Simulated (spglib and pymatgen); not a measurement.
**CeAlAu: a form to analyse**

CeAlAu: hexagonal, a = 4.5229 Å, b = 4.5229 Å, c = 7.5636 Å, α = 90.00°, β = 90.00°, γ = 120.00°.

Q: Give the spacings of the planes (-1 3 -2) and (302) and the angle between them.

A: d(-1 3 -2) = 1.379 Å, d(302) = 1.234 Å, angle between normals 87.3°; both lie in the zone [6 -4 -9].

Q: Compute d for (2 -1 0) and (1 -2 2) and their interplanar angle.

A: d(2 -1 0) = 2.261 Å, d(1 -2 2) = 1.941 Å, angle between normals 64.6°; both lie in the zone [-2 -4 -3].

Q: Compute d for (023) and (322) and their interplanar angle.

A: d(023) = 1.547 Å, d(322) = 0.874 Å, angle between normals 40.6°; both lie in the zone [-2 9 -6].

Structure: Materials Project mp-1077768, relaxed with DFT. Worked out with spglib and pymatgen to 0.01 Å.
